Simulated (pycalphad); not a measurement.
Source of the numbers: pycalphad with the COST 507 light-alloy database (1999); pressure 1 atm. The data set is of 1999 and partly superseded. Amounts are mole fractions of atoms. Kinetics are ignored, which matters at the lower temperatures.

Question: Give the equilibrium state of Cu-0.8799Fe (wt.%) at 500 K.

Answer: fcc, fraction 0.990, with <0.01 Fe wt.%; bcc, fraction 0.010, with >99.99 Fe wt.%.
